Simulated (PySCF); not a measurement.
Gas-phase reaction: 3 AlCl + 3 AlOH ⇌ AlCl2OH + 2 Al2O + AlH2Cl

Energies from PySCF (xtb for GFN2), thermal terms from the rigid-rotor harmonic-oscillator model, ideal gas at 1 bar. S°(298 K) at PBE0/def2-TZVP differs from the NASA 1993 table for AlOH (+24 J/mol/K), Al2O (+6 J/mol/K); whether the harmonic model or the table's entry is off was not settled. † marks an energy on the PBE0/def2-TZVP geometry and frequencies; other levels use their own. All species are closed-shell singlets. AlCl2OH, AlH2Cl: computed as isolated molecules; such fragments, hydroxides, amides, oligomers or adducts are transient or little studied in the gas. The harmonic model lacks anharmonicity and excited electronic states, which grow with temperature; levels with a mode under 35 cm⁻¹ are left out. Soft modes under 120 cm⁻¹ make the harmonic entropy rough for AlOH, Al2O. Warning, point group unlike the PBE0 one: AlCl2OH (GFN2-xTB).

ΔH° and ΔS° at 298 K: BLYP/def2-TZVP† -382 kJ, -313 J/K; GFN2-xTB -649 kJ, -255 J/K; M06-2X/def2-TZVP† -426 kJ, -313 J/K; PBE/def2-TZVP† -398 kJ, -313 J/K; PBE0/def2-SVP† -425 kJ, -313 J/K.

Q: With the heat capacities included, give log10 K (1 bar) at 500, 800, 1200, 1400, 2000 K from BLYP/def2-TZVP†, GFN2-xTB, M06-2X/def2-TZVP†, PBE/def2-TZVP†, PBE0/def2-SVP†.

A: 
```
T (K)  BLYP/def2-TZVP†  GFN2-xTB  M06-2X/def2-TZVP†  PBE/def2-TZVP†  PBE0/def2-SVP†
-----  ---------------  --------  -----------------  --------------  --------------
500               23.5      54.5               28.1            25.2            28.0
800                8.5      29.3               11.4             9.6            11.3
1200               0.3      15.5                2.3             1.1             2.2
1400              -1.9      11.6               -0.3            -1.3            -0.3
2000              -6.0       4.6               -4.9            -5.6            -4.9
```
